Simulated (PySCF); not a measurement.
Gas-phase reaction: BrF + HBr → Br2 + HF

Energies from PySCF, thermal terms from the rigid-rotor harmonic-oscillator model, ideal gas at 1 bar. † marks an energy on the PBE0/def2-TZVP geometry and frequencies; other levels use their own. All species are closed-shell singlets. B3LYP is the form with VWN-RPA correlation. Br: all electrons, no relativistic terms.

PBE0/def2-TZVP gives ΔH°(298 K) = -139 kJ.

Question: What do BLYP/def2-TZVP†, HF/def2-TZVP†, B3LYP/def2-TZVP† give?

Answer: BLYP/def2-TZVP†: -121 kJ; HF/def2-TZVP†: -143 kJ; B3LYP/def2-TZVP†: -130 kJ. For scale, ΔH°(298 K) is -139 kJ at this level, -132 kJ at ωB97M-V/def2-TZVP†, and runs from -149 to -100 kJ over the 20 levels computed († marks an energy on the PBE0/def2-TZVP geometry).
